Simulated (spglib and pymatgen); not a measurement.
**Ho7Rh3 in P6₃mc**

```cif
data_Ho14Rh6
_chemical_formula_sum 'Ho14 Rh6'
_space_group_name_H-M_alt 'P63mc'
_space_group_IT_number 186
_space_group_name_Hall 'P 6c -2c'
_cell_length_a 9.70342
_cell_length_b 9.70342
_cell_length_c 6.13723
_cell_angle_alpha 90.000
_cell_angle_beta 90.000
_cell_angle_gamma 120.000
loop_
_atom_site_label
_atom_site_type_symbol
_atom_site_symmetry_multiplicity
_atom_site_Wyckoff_symbol
_atom_site_fract_x
_atom_site_fract_y
_atom_site_fract_z
_atom_site_occupancy
Ho1 Ho 2 b 0.33333 0.66667 0.03936 1
Ho2 Ho 6 c 0.12377 0.24754 0.24535 1
Ho3 Ho 6 c 0.54134 0.08267 0.05553 1
Rh1 Rh 6 c 0.37928 0.18964 0.31897 1
```

Q: How many optical modes are there at Γ, of which symmetry, and which show in IR and Raman spectra?

A: Point group 6mm, 20 atoms in the primitive cell, 60 modes. Γ = 7A1 + 3A2 + 7B1 + 3B2 + 10E1 + 10E2. Acoustic: A1 + E1. IR active: 6A1 + 9E1. Raman active: 6A1 + 9E1 + 10E2. Silent: 3A2 + 7B1 + 3B2. (Labels as in phonopy's character tables, standard setting.)

Structure: Materials Project mp-1106336, relaxed with DFT. By spglib and pymatgen, symprec 0.01 Å.
